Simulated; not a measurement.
# The stack of 2H-WS2 under Zr2NO2 MXene, upper layer turned by 180° between two gates, part 3 of 3

Aim: screening and gap of the neutral stack of 2H-WS2 under Zr2NO2 MXene, upper layer turned by 180° between oppositely charged gates.

Plane-wave DFT, PBE-D3(BJ), built-in PAW.

So far. Step 6 (Gated layer, displacement field 2.71 V/nm): There is no gap.

### 7. Gated layer, displacement field 3.62 V/nm

Input file input.yaml:

```yaml
crystal:
  lattice:
    - [3.2141305891, 0.0, 0.0]
    - [-1.6070652946, 2.7835187413, 0.0]
    - [0.0, 0.0, 52.087491614]
  atoms:
    - { symbol: S, position: [0.3333333333, 0.6666666667, 0.3983681947] }
    - { symbol: W, position: [0.0, 0.0, 0.4282529235] }
    - { symbol: S, position: [0.3333333333, 0.6666666667, 0.4580755363] }
    - { symbol: O, position: [0.0, 0.0, 0.5115067174] }
    - { symbol: Zr, position: [0.6666666667, 0.3333333333, 0.5304828728] }
    - { symbol: "N", position: [0.3333333333, 0.6666666667, 0.5565064441] }
    - { symbol: Zr, position: [0.0, 0.0, 0.5825219891] }
    - { symbol: O, position: [0.6666666667, 0.3333333333, 0.6016318053] }
  periodic: [true, true, false]
  symmetry: { detect: true }
kpoints:
  mp_grid: { grid: [30, 30, 1] }
  band_path:
    path: [[0, 0, 0], [0.5, 0, 0], [0.33333333, 0.33333333, 0], [0, 0, 0]]
    npoints: 16
hamiltonian:
  xc: pbe
  dispersion: d3bj
scf:
  occupations: { method: fermi_dirac, width: 0.05 }
  convergence: { dr2_threshold: 1.0e-10 }
output:
  forces: true
  eigenvalues: true
  dos: { projected: true, e_range: [-3, 3], de: 0.01 }
  write_potential: true
  write_density: true
  volumetric_format: npy
  elf: true
external_charges:
  - { charge: 0, barrier: 10, axis: 3, height: 34.837, sigma: 0.25 }
  - { charge: -0.017893, axis: 3, height: 36.337, sigma: 0.5 }
  - { charge: 0, barrier: 10, axis: 3, height: 17.25, sigma: 0.25 }
  - { charge: 0.017893, axis: 3, height: 15.75, sigma: 0.5 }
```

The run is started by

```sh
$ dft run input.yaml --threads 4 --pin off --max-ram 12288MiB --backend cpu --events-out ev --progress --plain --runs-dir out
```

Numbers of over 12 decimals in the logs are rounded to 6 here.

The log of the run:

```text
[...]
Crystal: 8 atoms, lattice volume = 466.006 Å³
Basis set: ecut = 420 eV, 9247 PW (Γ), exchange–correlation on 48×48×720 points (8 copies of the dense FFT grid, shifted against one another)
Bands: 42, of which v1, the nominal top of the filled ones, is band 34 counted from 1 (33 counted from 0)
Symmetry: 6 space group operations
[...]
k-points: 91 of 900 (time reversal used)
[...]
--- Band table (eV; the first three rows and the last of 91) ---
  k-point 0: bands = [... 30 lower, -7.7470, -7.7424, -5.8885, -4.2059, -4.2059, -3.9170, -3.2312, -3.2312, ... 4 higher]
  k-point 1: bands = [... 30 lower, -7.7760, -7.5709, -5.9014, -4.2039, -4.1677, -3.9330, -3.2517, -3.1962, ... 4 higher]
  k-point 2: bands = [... 30 lower, -7.8587, -7.4320, -5.9427, -4.2494, -4.0597, -3.9234, -3.3020, -3.1872, ... 4 higher]
  k-point 90: bands = [... 30 lower, -8.8273, -8.3084, -6.0586, -4.3688, -3.8009, -3.2450, -3.1163, -2.5802, ... 4 higher]
[key lines of the parts left out:]
SCF converged after 22 iterations
Free energy (F): -22087.909573 eV
Fermi energy:    -4.750401 eV
```

It took 2.7 min on 4 threads of Arm Neoverse V1, shared host; peak memory 1.7 GiB; 11 min of CPU time.

Running mean over a fixed 2.7 Å (it still follows the layers) of the planar mean; beyond a gate it holds the 10 eV model barrier. The electron's electrostatic potential energy less the Fermi level by z:

```
z (Å)  electron's electrostatic potential energy less the Fermi level (eV)
    4                                                                 13.0
    6                                                                 13.0
    8                                                                 13.0
   10                                                                 13.0
   12                                                                 13.0
   14                                                                 13.0
   16                                                                 12.5
   18                                                                 6.00
   20                                                                -2.01
   22                                                                -11.8
   24                                                                -5.28
   26                                                                -2.89
   28                                                                -12.4
   30                                                                -12.4
   32                                                                -1.77
   34                                                                 7.60
   36                                                                 15.4
   38                                                                 16.5
   40                                                                 16.5
   42                                                                 16.5
   44                                                                 16.5
   46                                                                 16.5
   48                                                                 16.5
```

There is no gap.

### 8. Gated layer, displacement field -1.81 V/nm

input.yaml, as its differences from that of step 7:

```diff
@@ -37,4 +37,4 @@
   - { charge: 0, barrier: 10, axis: 3, height: 34.837, sigma: 0.25 }
-  - { charge: -0.017893, axis: 3, height: 36.337, sigma: 0.5 }
+  - { charge: 0.008947, axis: 3, height: 36.337, sigma: 0.5 }
   - { charge: 0, barrier: 10, axis: 3, height: 17.25, sigma: 0.25 }
-  - { charge: 0.017893, axis: 3, height: 15.75, sigma: 0.5 }
+  - { charge: -0.008947, axis: 3, height: 15.75, sigma: 0.5 }
```

The log of the run:

```text
[...]
Crystal: 8 atoms, lattice volume = 466.006 Å³
Basis set: ecut = 420 eV, 9247 PW (Γ), exchange–correlation on 48×48×720 points (8 copies of the dense FFT grid, shifted against one another)
Bands: 42, of which v1, the nominal top of the filled ones, is band 34 counted from 1 (33 counted from 0)
Symmetry: 6 space group operations
[...]
k-points: 91 of 900 (time reversal used)
[...]
--- Band table (eV; the first three rows and the last of 91) ---
  k-point 0: bands = [... 30 lower, -7.2686, -7.2686, -5.4182, -4.4274, -4.4274, -4.1387, -2.8510, -2.8510, ... 4 higher]
  k-point 1: bands = [... 30 lower, -7.2978, -7.1169, -5.4310, -4.4252, -4.3893, -4.1548, -2.8446, -2.8258, ... 4 higher]
  k-point 2: bands = [... 30 lower, -7.3814, -6.9713, -5.4718, -4.4705, -4.2813, -4.1450, -2.8238, -2.8199, ... 4 higher]
  k-point 90: bands = [... 30 lower, -8.6361, -7.8313, -5.5789, -4.0223, -3.8886, -3.4012, -3.3645, -2.3506, ... 4 higher]
[key lines of the parts left out:]
SCF converged after 20 iterations
Free energy (F): -22087.930975 eV
Fermi energy:    -4.970896 eV
```

Run time: 2.6 min. Hardware: 4 threads; peak memory 1.7 GiB.

The density of states has structure finer than the step of the table below, so its rows give means over 0.2 eV, whole bins alone (the curve runs from -3 to 1.99 eV). Peaks (eV: height): -2.59: 9.29, -2.31: 4.35, -1.45: 5.44, 0.11: 2.94, 1.81: 16.6.

Density of states against energy, zero at the Fermi level; means over each step:

```
energy (eV)  density of states (states/eV a cell)
       -2.8                                  2.75
       -2.6                                  4.19
       -2.4                                  3.11
       -2.2                                  2.20
       -2.0                                  2.10
       -1.8                                  1.56
       -1.6                                  1.68
       -1.4                                  3.24
       -1.2                                  1.93
       -1.0                                  1.31
       -0.8                                 0.944
       -0.6                                  1.67
       -0.4                                  1.60
       -0.2                                  1.60
        0.0                                  1.90
        0.2                                  1.91
        0.4                                  1.12
        0.6                                  1.10
        0.8                                  1.48
        1.0                                  1.33
        1.2                                  1.85
        1.4                                  2.10
        1.6                                  4.33
        1.8                                  7.52
```

There is no gap.

### 9. The series together

This step: plane-wave DFT, PBE-D3(BJ), built-in PAW; response to a displacement field between two gates.

The potential behind each gate is read from every run and counted from the uncharged case.

Numbers from this step:

- electrostatic distance between the gates: 9.856 Å
- geometric distance between the gates: 20.59 Å

Electron's potential behind the upper gate less behind the lower, less the value without field. Table of step of the electron's potential energy between the gates by displacement field D/eps0:

```
displacement field D/eps0 (V/nm)  step of the electron's potential energy between the gates (eV)
                           -1.81                                                           -1.78
                            0.00                                                               0
                            0.90                                                           0.893
                            1.81                                                            1.78
                            2.71                                                            2.68
                            3.62                                                            3.56
```

By hand: 3.62 V/nm over the 20.59 Å between the sheets would give 7.45 V in vacuum; the run has 3.56 V, as over 9.85 Å.

### 10. The same run with other settings: scf.convergence.dr2_threshold = 1e-09

This step: plane-wave DFT, PBE-D3(BJ), built-in PAW.

A run with a changed input: it repeats the earlier run at 0.905 V/nm with scf.convergence.dr2_threshold from 1e-10 to 1e-09.

input.yaml, the sections that differ from step 8:

```yaml
scf:
  occupations: { method: fermi_dirac, width: 0.05 }
  convergence: { dr2_threshold: 1.0e-09 }
output:
  forces: true
  eigenvalues: true
  write_potential: true
  write_density: true
  volumetric_format: npy
external_charges:
  - { charge: 0, barrier: 10, axis: 3, height: 34.837, sigma: 0.25 }
  - { charge: -0.004473, axis: 3, height: 36.337, sigma: 0.5 }
  - { charge: 0, barrier: 10, axis: 3, height: 17.25, sigma: 0.25 }
  - { charge: 0.004473, axis: 3, height: 15.75, sigma: 0.5 }
# crystal, kpoints, hamiltonian: as in step 8
```

The log of the run:

```text
[...]
Crystal: 8 atoms, lattice volume = 466.006 Å³
Basis set: ecut = 420 eV, 9247 PW (Γ), exchange–correlation on 48×48×720 points (8 copies of the dense FFT grid, shifted against one another)
Bands: 42, of which v1, the nominal top of the filled ones, is band 34 counted from 1 (33 counted from 0)
Symmetry: 6 space group operations
[...]
k-points: 91 of 900 (time reversal used)
[...]
SCF iter   1: F=—  HF=-22094.541932 eV  |F-HF|=—  |Δ(HF+E_count)|=         —  Δρ=6.68e-2  dr2=4.13e1  ethr=3.10e-3  ⟨swp⟩=13.3  Hψ=29237  notcnv=0  defer=16
[...]
SCF iter  19: F=-22087.937203 eV  HF=-22087.937203 eV  |F-HF|=3.57e-10  |Δ(HF+E_count)|=   9.42e-9  Δρ=1.51e-7  dr2=4.41e-10  ethr=1.49e-12  ⟨swp⟩=32.2  Hψ=48738  notcnv=0
SCF 1 converged in 19 iterations: F = -22087.937203 eV  dr2 = 4.41e-10
[...]
SCF converged after 19 iterations
Free energy (F): -22087.937203 eV
[...]
Internal energy: -22087.921985 eV  (E = F + TS)
E sigma→0 (E₀):  -22087.929594 eV
Entropy (-TS):   -0.015218 eV (-1.902 meV/atom)
Fermi energy:    -4.856778 eV
[...]
--- Forces (eV/Å), atoms and charges each counted from 1 ---
  atom   1  S      0.00000000    -0.00000000     0.00469719
  atom   2  W     -0.00000000     0.00000000    -0.00261342
  atom   3  S      0.00000000    -0.00000000     0.00345360
  atom   4  O      0.00000000    -0.00000000    -0.05670661
  atom   5  Zr     0.00000000    -0.00000000     0.06125281
  atom   6  N      0.00000000    -0.00000000    -0.00561465
  atom   7  Zr     0.00000000     0.00000000     0.01682313
  atom   8  O     -0.00000000     0.00000000    -0.01766315
  external charge   1     0.00000000     0.00000000     0.00079045
  external charge   2     0.00000000     0.00000000    -0.00020251
  external charge   3     0.00000000     0.00000000    -0.00441728
  external charge   4     0.00000000     0.00000000     0.00020213
  max |Σ_I F_I| component, the external charges' with the atoms': 1.68e-6 eV/Å
--- Band table (eV; the first three rows and the last of 91) ---
  k-point 0: bands = [... 30 lower, -7.5068, -7.5068, -5.6521, -4.3129, -4.3129, -4.0242, -2.9876, -2.9876, ... 4 higher]
  k-point 1: bands = [... 30 lower, -7.5360, -7.3463, -5.6649, -4.3108, -4.2748, -4.0403, -3.0073, -2.9522, ... 4 higher]
  k-point 2: bands = [... 30 lower, -7.6195, -7.2023, -5.7060, -4.3562, -4.1668, -4.0305, -3.0538, -2.9497, ... 4 higher]
  k-point 90: bands = [... 30 lower, -8.7977, -8.0688, -5.8165, -4.1265, -3.9078, -3.3132, -3.2364, -2.3753, ... 4 higher]
```

Elapsed: 2.4 min, on 4 threads; peak memory 1.7 GiB.

This step gave:

```
energy at zero smearing                                                             : -22087.9296 eV
potential beyond the upper barrier and gate, less the barrier, from the Fermi level : 5.281 eV
```

Electronic bands along the path, in eV, zero at the Fermi level:

```
  point  band 30  band 31  band 32  band 33  band 34  band 35  band 36  band 37
      Γ    -2.70    -2.65    -2.65    -0.80     0.54     0.54     0.83     1.87
halfway    -3.45    -3.06    -2.49    -1.73    -0.28     1.44     1.56     1.59
      M    -3.63    -2.94    -2.31    -1.83    -0.66     1.77     1.78     2.24
halfway    -3.74    -3.64    -2.98    -1.39     0.05     1.45     1.91     2.24
      K    -4.14    -3.94    -3.21    -0.96     0.73     0.95     1.54     1.62
halfway    -3.49    -3.26    -2.26    -1.78     0.15     0.92     1.17     1.83
      Γ    -2.70    -2.65    -2.65    -0.80     0.54     0.54     0.83     1.87
```

Force by atom:

```
atom  x (eV/Å)  y (eV/Å)  z (eV/Å)    size
  S1    0.0000    0.0000    0.0047  0.0047
  W2    0.0000    0.0000   -0.0026  0.0026
  S3    0.0000    0.0000    0.0035  0.0035
  O4    0.0000    0.0000   -0.0567  0.0567
 Zr5    0.0000    0.0000    0.0613  0.0613
  N6    0.0000    0.0000   -0.0056  0.0056
 Zr7    0.0000    0.0000    0.0168  0.0168
  O8    0.0000    0.0000   -0.0177  0.0177
```

```
                                                                                quantity  this run  earlier run  difference
potential beyond the upper barrier and gate, less the barrier, from the Fermi level (eV)     5.281        5.281           0
```

Nothing in the table moves by 0.01 in its unit. The run took 19 SCF cycles against 20.

Of the bands kept, 1 crosses the Fermi level on this path.

### 11. The same run with other settings: scf.n_extra_bands = 1 and scf.occupations.width = 0.025

Another changed input: it repeats the earlier run at 0.905 V/nm with scf.n_extra_bands to 1 and scf.occupations.width from 0.05 to 0.025.

input.yaml, as its differences from that of step 10:

```diff
@@ -25,4 +25,5 @@
 scf:
-  occupations: { method: fermi_dirac, width: 0.05 }
-  convergence: { dr2_threshold: 1.0e-09 }
+  occupations: { method: fermi_dirac, width: 0.025 }
+  convergence: { dr2_threshold: 1.0e-10 }
+  n_extra_bands: 1
 output:
```

The log of the run:

```text
[...]
Crystal: 8 atoms, lattice volume = 466.006 Å³
Basis set: ecut = 420 eV, 9247 PW (Γ), exchange–correlation on 48×48×720 points (8 copies of the dense FFT grid, shifted against one another)
Bands: 35, of which v1, the nominal top of the filled ones, is band 34 counted from 1 (33 counted from 0)
Symmetry: 6 space group operations
[...]
k-points: 91 of 900 (time reversal used)
[...]
SCF iter   1: F=—  HF=-22094.533952 eV  |F-HF|=—  |Δ(HF+E_count)|=         —  Δρ=6.68e-2  dr2=4.11e1  ethr=3.10e-3  ⟨swp⟩=13.4  Hψ=25264  notcnv=0
[...]
SCF iter  21: F=-22087.931506 eV  HF=-22087.931506 eV  |F-HF|=1.93e-10  |Δ(HF+E_count)|=   1.19e-9  Δρ=4.33e-8  dr2=2.79e-11  ethr=1.00e-12  ⟨swp⟩=19.7  Hψ=35089  notcnv=0
SCF 1 converged in 21 iterations: F = -22087.931506 eV  dr2 = 2.79e-11
[...]
SCF converged after 21 iterations
Free energy (F): -22087.931506 eV
[...]
Internal energy: -22087.927724 eV  (E = F + TS)
E sigma→0 (E₀):  -22087.929615 eV
Entropy (-TS):   -0.003782 eV (-0.473 meV/atom)
Fermi energy:    -4.850863 eV
[...]
--- Forces (eV/Å), atoms and charges each counted from 1 ---
  atom   1  S      0.00000000    -0.00000000     0.00467686
  atom   2  W     -0.00000000     0.00000000    -0.00264894
  atom   3  S      0.00000000    -0.00000000     0.00334385
  atom   4  O      0.00000000    -0.00000000    -0.06340167
  atom   5  Zr    -0.00000000    -0.00000000     0.07123298
  atom   6  N      0.00000000    -0.00000000    -0.00603887
  atom   7  Zr     0.00000000     0.00000000     0.00779503
  atom   8  O     -0.00000000     0.00000000    -0.01133231
  external charge   1     0.00000000     0.00000000     0.00079174
  external charge   2     0.00000000     0.00000000    -0.00020251
  external charge   3     0.00000000     0.00000000    -0.00441733
  external charge   4     0.00000000     0.00000000     0.00020213
  max |Σ_I F_I| component, the external charges' with the atoms': 9.48e-7 eV/Å
--- Band table (eV; the first three rows and the last of 91) ---
  k-point 0: bands = [... 30 lower, -7.5069, -7.5069, -5.6522, -4.3145, -4.3145]
  k-point 1: bands = [... 30 lower, -7.5361, -7.3465, -5.6650, -4.3124, -4.2764]
  k-point 2: bands = [... 30 lower, -7.6196, -7.2025, -5.7062, -4.3577, -4.1684]
  k-point 90: bands = [... 30 lower, -8.7980, -8.0689, -5.8166, -4.1266, -3.9096]
```

It took 2.1 min on 4 threads; peak memory 1.6 GiB.

Numbers from this step:

| Quantity | Value |
| --- | --- |
| potential beyond the upper barrier and gate, less the barrier, from the Fermi level | 5.276 eV |

Electronic bands along the path, in eV, zero at the Fermi level:

```
  point  band 30  band 31  band 32  band 33  band 34  band 35
      Γ    -2.71    -2.66    -2.66    -0.80     0.54     0.54
halfway    -3.46    -3.06    -2.49    -1.73    -0.29     1.43
      M    -3.64    -2.95    -2.31    -1.83    -0.67     1.77
halfway    -3.75    -3.65    -2.99    -1.40     0.04     1.45
      K    -4.14    -3.95    -3.22    -0.97     0.72     0.94
halfway    -3.50    -3.27    -2.26    -1.78     0.14     0.91
      Γ    -2.71    -2.66    -2.66    -0.80     0.54     0.54
```

Force by atom:

```
atom  x (eV/Å)  y (eV/Å)  z (eV/Å)    size
  S1    0.0000    0.0000    0.0047  0.0047
  W2    0.0000    0.0000   -0.0026  0.0026
  S3    0.0000    0.0000    0.0033  0.0033
  O4    0.0000    0.0000   -0.0634  0.0634
 Zr5    0.0000    0.0000    0.0712  0.0712
  N6    0.0000    0.0000   -0.0060  0.0060
 Zr7    0.0000    0.0000    0.0078  0.0078
  O8    0.0000    0.0000   -0.0113  0.0113
```

```
                                                                                quantity  this run  earlier run  difference
potential beyond the upper barrier and gate, less the barrier, from the Fermi level (eV)     5.276        5.281     -0.0058
```

Nothing in the table moves by 0.01 in its unit. The run took 21 SCF cycles against 20.

Of the bands kept, 1 crosses the Fermi level on this path.

### 12. Outcome

* gap with uncharged gates: none
* electrostatic distance between the gates: 9.86 Å
* geometric distance between the gates: 20.6 Å
* gap at 3.62 V/nm: none

**Reading.** The stack has no gap, with or without a field of 3.6 V/nm. The layers screen the field: the voltage is that of a vacuum gap 10.7 Å narrower than the real distance. The gates are charged sheets behind model barriers, not atoms. Gaps are the smaller of those on the path and on the mesh; band edges between these points would make them smaller still. The first relaxation ran with spin and lost its moment, and the later runs have none; other magnetic states were not tried. Spin-orbit coupling is left out, which matters for the bands of elements this heavy. The MXene's terminations sit over the metal atoms of its far layer; the site over carbon or nitrogen, which some compounds prefer, was not run.

[Logs are printed without paths, hosts, clocks, repeated set-up lines and the standing remarks that a program may print on its own settings, such as how far it seeks lower states.]

[Hosts, paths, dates, database ids (printed as entryN), source tags and the programs' standing remarks are cut or masked in the printed files.]

[Maps of the electrostatic potential energy from the program leave out the sawtooth potential of an applied field or a dipole correction, so their vacuum need not be flat; planar profiles and work functions include it.]
